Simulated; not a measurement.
# Ni/C/Ni: conductance against the thickness of the layer, part 6 of 9

How fast does the current through Ni/C/Ni fall with each added layer? Both electrodes are Ni fcc(111); the barrier is C diamond(111) (whole bilayers). In the first transport cell, after relaxation, the nearest pair of electrode and barrier is Ni–C at 1.96 Å, along the normal, at the lower face and Ni–C at 1.96 Å, along the normal, at the upper one. All share a net of side 2.524 Å, which strains the lower electrode by +1.4 % and the barrier by +0.0 %, against typed lattice constants near PBE's. The first steps treat the bulk electrodes alone.

PBE DFT, plane waves, PAW files (the session's first sound run).

So far, conductance g0 of the junction (G₀): step 5 (conductance, atomic planes in the barrier 4, gap between …) 0.344; step 6 (other starting moments, alignment antiparallel) 0.320.

## 7. Conductance, 28 atoms

Level of this step: PBE DFT, plane waves, PAW files; ballistic transmission by layer matching between semi-infinite leads.

System of this step: Ni/C/Ni. The cell holds 28 atoms: 20 Ni and 8 C. Cell: a = 2.524 Å, b = 2.524 Å, c = 60.926 Å, α = 90.0°, β = 90.0°, γ = 120.0°. Regions: left electrode, 10 atoms (10 Ni); barrier, 8 atoms (8 C); right electrode, 10 atoms (10 Ni). Vacuum lies along c.

Barrier layers are added or taken out in the middle, and the relaxed faces stay.

input.yaml reads:

```yaml
crystal:
  lattice:
    - [2.524, 0.0, 0.0]
    - [-1.262, 2.1858481192, 0.0]
    - [0.0, 0.0, 60.9255254613]
  atoms:
    - { symbol: Ni, position: [0.0, 0.0, 0.1148943722], spin: 0.7 }
    - { symbol: Ni, position: [0.33333333, 0.66666667, 0.1479884598], spin: 0.7 }
    - { symbol: Ni, position: [0.66666667, 0.33333333, 0.1810825474], spin: 0.7 }
    - { symbol: Ni, position: [0.0, 0.0, 0.214176635], spin: 0.7 }
    - { symbol: Ni, position: [0.33333333, 0.66666667, 0.2472707226], spin: 0.7 }
    - { symbol: Ni, position: [0.66666667, 0.33333333, 0.2803648102], spin: 0.7 }
    - { symbol: Ni, position: [0.0, 0.0, 0.3134588978], spin: 0.7 }
    - { symbol: Ni, position: [0.33333333, 0.66666667, 0.3465529854], spin: 0.7 }
    - { symbol: Ni, position: [0.66666667, 0.33333333, 0.379647073], spin: 0.7 }
    - { symbol: Ni, position: [0.0, 0.0, 0.4130385454], spin: 0.7 }
    - { symbol: C, position: [0.0, 0.0, 0.4452565968] }
    - { symbol: C, position: [0.33333333, 0.66666667, 0.4528287072] }
    - { symbol: C, position: [0.33333333, 0.66666667, 0.4789511406] }
    - { symbol: C, position: [0.66666667, 0.33333333, 0.4871661354] }
    - { symbol: C, position: [0.66666667, 0.33333333, 0.5128343645] }
    - { symbol: C, position: [0.0, 0.0, 0.5210493605] }
    - { symbol: C, position: [0.0, 0.0, 0.5471717633] }
    - { symbol: C, position: [0.33333333, 0.66666667, 0.554743907] }
    - { symbol: Ni, position: [0.33333333, 0.66666667, 0.5869618967], spin: 0.7 }
    - { symbol: Ni, position: [0.66666667, 0.33333333, 0.620352927], spin: 0.7 }
    - { symbol: Ni, position: [0.0, 0.0, 0.6534470146], spin: 0.7 }
    - { symbol: Ni, position: [0.33333333, 0.66666667, 0.6865411022], spin: 0.7 }
    - { symbol: Ni, position: [0.66666667, 0.33333333, 0.7196351898], spin: 0.7 }
    - { symbol: Ni, position: [0.0, 0.0, 0.7527292774], spin: 0.7 }
    - { symbol: Ni, position: [0.33333333, 0.66666667, 0.785823365], spin: 0.7 }
    - { symbol: Ni, position: [0.66666667, 0.33333333, 0.8189174526], spin: 0.7 }
    - { symbol: Ni, position: [0.0, 0.0, 0.8520115402], spin: 0.7 }
    - { symbol: Ni, position: [0.33333333, 0.66666667, 0.8851056278], spin: 0.7 }
magnetization:
  spin_polarized: true
kpoints:
  mp_grid: { grid: [12, 12, 1] }
scf:
  occupations: { method: fermi_dirac, width: 0.1 }
  max_iter: 150
hamiltonian:
  xc: pbe
output:
  transmission:
    kmesh: [36, 36]
    e_range: [-0.26, 0.27]
    de: 0.0375
    leads: [[4, 5], [23, 24]]
```

On the command line:

```bash
> dft run input.yaml --threads 4 --pin off --max-ram 12288MiB --backend cpu --events-out ev --progress --plain --runs-dir out
```

Numbers of over 12 decimals in the logs are rounded to 6 here.

What it wrote:

```text
[...]
Crystal: 28 atoms, lattice volume = 336.131 Å³
Basis set: ecut = 420 eV, 6653 PW (Γ)
Bands: 244, of which v1, the nominal top of the filled ones, is band 196 counted from 1 (195 counted from 0)
Symmetry: 12 space group operations
[...]
k-points: 19 of 144
[...]
Starting moments: Σ|m| = 14 μB on 20 of 28 sites
[...]
SCF iter   1: F=—  HF=-118785.323169 eV  |F-HF|=—  |Δ(HF+E_count)|=         —  Δρ=6.81e-2 (↑3.34e-2 ↓6.81e-2)  dr2=7.59e1  dr2_m=3.64e0  M=16.586 μB ∫|m|=17.503 μB  β_m=0.30  ethr=3.10e-3  ⟨swp⟩=6.1  Hψ=34764  notcnv=0  defer=274
[...]
SCF iter  19: F=-118798.071984 eV  HF=-118798.071984 eV  |F-HF|=4.08e-8  |Δ(HF+E_count)|=   1.86e-9  Δρ=1.91e-6 (↑6.38e-7 ↓1.91e-6)  dr2=4.35e-8  dr2_m=1.69e-9  M=11.757 μB ∫|m|=13.545 μB  ethr=1.67e-11  ⟨swp⟩=10.6  Hψ=39876  notcnv=0
SCF 1 converged in 19 iterations: F = -118798.071984 eV  dr2 = 4.35e-8
[...]
transmission: 1222 of 12192 steps passed
transmission: 2442 of 12192 steps passed
[...]
transmission: 12192 of 12192 steps passed
SCF converged after 19 iterations
Magnetization: 11.7568 μB (201.8784 up, 190.1216 down)
Absolute magnetization: 13.5595 μB (∫|ρ↑−ρ↓|, with the PAW one-centre terms)
[...]
Per-site moments (μB) at R_I (Å): [(0.735812, 1.026196), (0.736159, 1.026196), (0.691126, 1.026196), (0.687366, 1.026196), (0.688412, 1.026196), (0.689080, 1.026196), (0.687278, 1.026196), (0.687364, 1.026196), (0.552282, 1.026196), (0.112624, 0.809696), (-0.00867616, 0.630512), (6.216719891668238e-6, 0.630512), (-0.00141139, 0.635575), (-0.000386824, 0.635575), (-0.000386824, 0.635575), (-0.00141139, 0.635575), (6.216719889711571e-6, 0.630512), (-0.00867616, 0.630512), (0.112624, 0.809696), (0.552282, 1.026196), (0.687364, 1.026196), (0.687278, 1.026196), (0.689080, 1.026196), (0.688412, 1.026196), (0.687366, 1.026196), (0.691126, 1.026196), (0.736159, 1.026196), (0.735812, 1.026196)]
Free energy (F): -118798.071984 eV
[...]
Internal energy: -118796.972276 eV  (E = F + TS)
E sigma→0 (E₀):  -118797.522130 eV
Entropy (-TS):   -1.099707 eV (-39.275 meV/atom)
Fermi energy:    12.496495 eV
[...]
--- Band table (eV; the first three rows and the last of 38) ---
  k-point 0 ↑: bands = [... 192 lower, 11.5066, 11.5066, 11.5671, 11.5671, 11.6436, 11.6436, 11.7129, 11.7169, ... 44 higher]
  k-point 1 ↑: bands = [... 192 lower, 11.3866, 11.4106, 11.4652, 11.5000, 11.5032, 11.5554, 11.6354, 11.6584, ... 44 higher]
  k-point 2 ↑: bands = [... 192 lower, 11.4314, 11.4378, 11.5158, 11.5280, 11.5468, 11.6381, 11.6466, 11.6774, ... 44 higher]
  k-point 18 ↓: bands = [... 192 lower, 12.6273, 12.6313, 12.6313, 13.3160, 13.3160, 17.2230, 17.2230, 17.2310, ... 44 higher]
--- Transmission ---
  basis      : 55 plane waves across, 48 finite elements along
  points     : 127, standing for a mesh of 36 x 36
[...]
filled         : 22.0 meV under the level at which it is neutral
    channels       : 6.412037e-1 up, 1.756173e0 down
[...]
slowest decay  : 0.0169 /Å at (0.3889, 0.0833)
[...]
filled         : 21.8 meV under the level at which it is neutral
    channels       : 6.412037e-1 up, 1.756173e0 down
[...]
slowest decay  : 0.0159 /Å at (0.3889, 0.0833)
  junction   : crystal 0 to crystal 1, 15.38 to 44.16 Å
    transmission   : 9.818865e-2 up, 9.895803e-2 down
[...]
resistance     : 6.4226e-3 Ω µm² beyond half of each lead's own
```

Run time: 4.9 min. Hardware: 4 threads of Arm Neoverse V2, shared host; peak memory 3.2 GiB; 18 min of CPU time.

Numbers from this step:

* free energy: -118798.0720 eV
* Fermi energy: 12.50 eV
* magnetization: 11.76 μB
* absolute magnetization: 13.56 μB
* transmission at the Fermi level, spin up: 0.09819
* transmission at the Fermi level, spin down: 0.09896
* potential step in the lower lead: 6.2 meV
* potential step in the upper lead: 1.6 meV
* junction conductance: 1.39e14 S/m²
* error estimates by source, in the log's order: 0.2, 4.5, 5, 2.2, 2.3 %
* resistance-area product beyond the leads: 0.006423 Ω um²

Each spin. Table of transmission, zone mean by energy, zero at the Fermi level:

```
energy (eV)  transmission, up  transmission, down
     -0.260             0.110               0.112
     -0.223             0.107               0.110
     -0.185             0.106               0.110
     -0.147             0.108               0.105
     -0.110             0.111               0.104
     -0.072             0.110               0.104
     -0.035             0.107               0.101
      0.003            0.0982              0.0990
      0.040            0.0913              0.0950
      0.077            0.0873              0.0921
      0.115            0.0966              0.0903
      0.152             0.117              0.0934
      0.190             0.126              0.0835
      0.228            0.0963              0.0754
      0.265            0.0824              0.0744
```

Each spin. Open channels, zone mean against energy, zero at the Fermi level:

```
energy (eV)  lower lead, up  upper lead, up  lower lead, down  upper lead, down
     -0.260           0.577           0.577              1.48              1.48
     -0.223           0.600           0.600              1.51              1.50
     -0.185           0.614           0.614              1.52              1.52
     -0.147           0.633           0.633              1.53              1.53
     -0.110           0.632           0.632              1.56              1.56
     -0.072           0.632           0.632              1.70              1.71
     -0.035           0.641           0.641              1.74              1.74
      0.003           0.641           0.641              1.76              1.76
      0.040           0.660           0.660              1.81              1.81
      0.077           0.669           0.669              1.87              1.87
      0.115           0.674           0.674              1.99              1.99
      0.152           0.688           0.688              1.96              1.95
      0.190           0.692           0.692              1.69              1.67
      0.228           0.692           0.692              1.40              1.38
      0.265           0.701           0.701              1.27              1.27
```

Transmission over k1 and k2. At 0.0025 eV from the Fermi level, spin up.

Values, 12 rows by 16 columns, each cell a mean:
```
0.008 0.002 0.001 0.001 0.001 0.001 0.001 0.002 0.008 0.001 0.000 0.000 0.000 0.000 0.000 0.000
0.000 0.054 0.107 0.077 0.077 0.071 0.079 0.067 0.109 0.015 0.000 0.000 0.000 0.000 0.000 0.000
0.000 0.039 0.065 0.032 0.042 0.069 0.073 0.048 0.034 0.059 0.045 0.000 0.000 0.000 0.000 0.000
0.000 0.034 0.055 0.046 0.097 0.196 0.306 0.255 0.131 0.068 0.049 0.055 0.000 0.000 0.000 0.000
0.000 0.040 0.063 0.050 0.169 0.405 0.694 0.804 0.614 0.337 0.127 0.040 0.076 0.018 0.000 0.000
0.011 0.053 0.082 0.034 0.094 0.343 0.795 0.729 0.604 0.788 0.350 0.094 0.034 0.054 0.081 0.008
0.009 0.002 0.039 0.053 0.043 0.150 0.465 0.829 0.743 0.924 0.593 0.223 0.058 0.033 0.069 0.002
0.000 0.000 0.001 0.027 0.069 0.049 0.142 0.310 0.535 0.621 0.444 0.231 0.087 0.034 0.085 0.001
0.000 0.000 0.000 0.000 0.005 0.061 0.047 0.055 0.107 0.189 0.180 0.096 0.050 0.032 0.078 0.000
0.000 0.000 0.000 0.000 0.000 0.000 0.049 0.051 0.033 0.040 0.048 0.040 0.032 0.033 0.076 0.001
0.000 0.000 0.000 0.000 0.000 0.000 0.000 0.021 0.106 0.062 0.069 0.059 0.073 0.059 0.101 0.001
0.013 0.000 0.000 0.000 0.000 0.000 0.000 0.010 0.011 0.001 0.001 0.000 0.000 0.001 0.001 0.009
```
Columns: k1 (b1) from -0.5 to 0.472; rows upwards: k2 (b2) from -0.5 to 0.472.

Transmission over k1 and k2. At 0.0025 eV from the Fermi level, spin dn; zeros and values more than six decades under the largest are shown at that floor.

log10 of the mean of each cell. Values, 12 rows by 16 columns:
```
-2.7 -2.0 -1.8 -2.7 -3.7 -3.5 -2.5 -1.7 -2.2 -3.7 -3.9 -3.7 -4.1 -3.8 -3.7 -3.8
-3.2 -1.6 -1.4 -1.4 -1.5 -1.5 -1.4 -1.4 -1.3 -2.0 -4.1 -3.5 -3.7 -3.9 -3.5 -3.8
-4.1 -2.3 -1.4 -1.5 -1.4 -1.1 -1.1 -1.3 -1.5 -1.4 -2.1 -4.0 -4.3 -3.9 -3.8 -4.2
-4.1 -2.8 -1.4 -1.3 -1.0 -0.7 -0.4 -0.5 -0.9 -1.1 -1.4 -1.9 -3.9 -3.9 -3.5 -3.8
-3.5 -2.1 -1.4 -1.2 -0.7 -0.3 -0.1 -0.1 -0.2 -0.4 -0.8 -1.3 -1.5 -2.2 -3.5 -4.0
-2.5 -1.6 -1.3 -1.5 -1.0 -0.4 -0.1 -0.2 -0.3 -0.1 -0.4 -1.0 -1.5 -1.4 -1.5 -2.5
-3.1 -2.2 -1.6 -1.4 -1.3 -0.8 -0.3 -0.1 -0.2  0.0 -0.2 -0.6 -1.2 -1.4 -1.4 -2.1
-3.9 -3.9 -4.1 -2.5 -1.5 -1.2 -0.7 -0.4 -0.2 -0.1 -0.3 -0.6 -1.0 -1.3 -1.8 -3.4
-4.0 -3.5 -3.5 -4.1 -3.4 -1.8 -1.4 -1.2 -0.9 -0.6 -0.7 -1.0 -1.3 -1.4 -1.8 -3.9
-4.1 -4.0 -3.9 -4.2 -3.9 -3.7 -1.8 -1.4 -1.5 -1.3 -1.2 -1.3 -1.5 -1.4 -1.6 -3.0
-3.9 -3.5 -3.5 -4.0 -3.4 -3.7 -3.5 -1.6 -1.3 -1.5 -1.7 -1.7 -1.6 -1.4 -1.3 -2.1
-2.8 -3.9 -3.9 -4.2 -4.0 -4.0 -4.0 -3.0 -2.3 -2.9 -4.1 -4.2 -4.1 -4.0 -2.6 -2.5
```
Columns: k1 (b1) from -0.5 to 0.472; rows upwards: k2 (b2) from -0.5 to 0.472.

G = 1.4e14 S/m² (1/G = 0.00720 Ω µm²), 0.29 times the step before of this kind. The largest error estimate is 5 %, from the mesh across the current. In the worse lead the potential repeats within 6.2 meV, which the program lets pass.

[end of part 6 of 9]

[Logs are printed without paths, hosts, clocks, repeated set-up lines and the standing remarks that a program may print on its own settings, such as how far it seeks lower states.]

[Hosts, paths, dates, database ids (printed as entryN), source tags and the programs' standing remarks are cut or masked in the printed files.]
